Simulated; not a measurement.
DFT, LDA, plane waves, the program's default PAW files: MgAu, long cell, atoms displaced (from the phase in space group 221, mp-437) (Mg10Au10), 20 atoms. Basis and mesh were picked for this test and aren't claimed converged.

```yaml
cell: 3.27, 3.27, 32.74 Å; 90, 90, 90°
distance_to_the_nearest_atom: 2.70 to 2.80 Å
task: single point
k mesh: 6×6×1
hamiltonian.xc: lda
kind_of_files: paw
scf.occupations.method: fermi_dirac
scf.occupations.width: 0.1 eV
output.forces: true
binding of workers (--pin): off
k-point pools (--kpoint-pools): 1
memory maximum (--max-ram): 8GiB
accuracy: medium (default)
basis.precision: auto (default)
basis.xc_grid: 1 (default)
scf.eigensolver.kind: auto (default)
scf.convergence.dr2_threshold: 3.50795e-07 (default)
scf.lower_state_search: light (default)
k-points after symmetry: 20
bands_at_the_start: 165
electrons: 290
plane waves at Γ: 6917
cutoff (eV): 420
FFT grid: 24×24×225
symmetry_operations: 1
```

Settings of this run: scf.mixing.algorithm = anderson, scf.mixing.preconditioner = auto, scf.mixing.ndim = 1, scf.algorithm = auto; 4 threads.

```tsv
iteration	dr2 (eV)	Hψ
1	8.71e-2	10904
2	2.41e-2	6087
3	1.00e-2	3795
4	5.02e-3	3195
5	2.70e-3	3195
6	1.49e-3	3195
7	8.40e-4	3195
8	4.78e-4	3195
9	2.73e-4	3195
10	1.57e-4	3195
11	9.08e-5	3195
12	5.27e-5	3195
13	3.06e-5	3195
14	1.79e-5	3195
15	1.05e-5	3195
16	6.12e-6	3195
17	3.59e-6	3195
18	2.11e-6	3195
19	1.24e-6	3195
20	7.34e-7	3195
21	4.34e-7	3195
22	2.55e-7	6395
```

It converged after 22 SCF iterations.

Which change of one setting makes this cycle converge in far fewer steps?

This is not unique; one that fits is scf.mixing.ndim = not set (8 SCF iterations) or scf.mixing.ndim = 4 (8 SCF iterations) or scf.mixing.ndim = 16 (8 SCF iterations), all else kept. With more settings changed, the fewest of all runs of this system: scf.mixing.algorithm = auto (default), scf.mixing.preconditioner = ldos, scf.mixing.ndim = not set (6). In that run the program took: scf.eigensolver.kind band_cg, --slots 4. The first change moves the result by: energy under 0.001 meV/atom, forces (largest component) 0.42 meV/Å. Counts are of single runs.

Keys are those of the program.
